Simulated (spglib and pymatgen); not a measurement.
Simulated powder pattern, Cu Kα1, λ = 1.54056 Å (kinematic, ideal powder, no thermal factors, no anomalous dispersion; the 14 strongest lines at most, above 1 %, up to 2θ = 90°):

```csv
2θ (°),I/Imax (%)
10.02,81
27.25,14
30.38,23
32.52,36
36.71,54
37.11,100
39.92,12
43.85,38
45.10,15
47.19,22
51.90,17
52.09,17
65.25,18
80.99,29
```

Task: Pick the candidate that matches the pattern.
(A) K(CoSe)2, I4/mmm (No. 139), a = b = 3.8976 Å, c = 13.3405 Å, α = β = γ = 90.00°
(B) K3VSe4, I-42m (No. 121), a = b = 7.0077 Å, c = 12.9771 Å, α = β = γ = 90.00°
(C) Nb(SeI)2, C2/m (No. 12), a = 7.2619 Å, b = 12.1528 Å, c = 7.9206 Å, α = γ = 90.00°, β = 110.95°
(D) K(Nb3Se4)2, P-3 (No. 147), a = b = 10.1836 Å, c = 3.5207 Å, α = β = 90.00°, γ = 120.00°

Result: D, K(Nb3Se4)2, P-3 (No. 147), a = b = 10.1836 Å, c = 3.5207 Å, α = β = 90.00°, γ = 120.00°

Other candidates: K3VSe4, DFT-relaxed, Materials Project mp-1147776; Nb(SeI)2, DFT-relaxed, Materials Project mp-1205627; K(CoSe)2, DFT-relaxed, Materials Project mp-4668.

Coordinates from mp-1223754 of the Materials Project (computed, not measured). Worked out with spglib and pymatgen to 0.01 Å.
